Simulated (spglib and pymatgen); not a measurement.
```cif
data_Hg6Ho2
_chemical_formula_sum 'Ho2 Hg6'
_space_group_name_H-M_alt 'P63/mmc'
_space_group_IT_number 194
_space_group_name_Hall '-P 6c 2c'
_cell_length_a 6.58478
_cell_length_b 6.58478
_cell_length_c 4.93786
_cell_angle_alpha 90.000
_cell_angle_beta 90.000
_cell_angle_gamma 120.000
loop_
_atom_site_label
_atom_site_type_symbol
_atom_site_symmetry_multiplicity
_atom_site_Wyckoff_symbol
_atom_site_fract_x
_atom_site_fract_y
_atom_site_fract_z
_atom_site_occupancy
Ho1 Ho 2 d 0.66667 0.33333 0.25000 1
Hg1 Hg 6 h 0.16644 0.33288 0.25000 1
```

### Question
Which lines does a powder of this crystal give with Cu Kα1 radiation (λ = 1.54056 Å)?

### Answer
Simulated powder pattern, Cu Kα1, λ = 1.54056 Å (kinematic, ideal powder, no thermal factors, no anomalous dispersion; the 30 strongest lines at most, above 1 %, up to 2θ = 90°):

| 2θ (°) | I/Imax (%) | hkl |
|---|---|---|
| 31.35 | 20 | (2 0 -2 0) |
| 36.35 | 100 | (2 0 -2 1)+(0002) |
| 48.75 | 12 | (2 0 -2 2) |
| 55.80 | 16 | (2 2 -4 0) |
| 65.41 | 2.5 | (4 0 -4 0) |
| 65.42 | 15 | (2 0 -2 3) |
| 68.44 | 31 | (2 2 -4 2)+(4 0 -4 1) |
| 77.20 | 3.2 | (4 0 -4 2) |
| 77.21 | 2.1 | (0004) |
| 85.68 | 2.5 | (2 0 -2 4) |

Structure: Materials Project mp-865259, relaxed with DFT. Analysis: spglib and pymatgen, 0.01 Å.
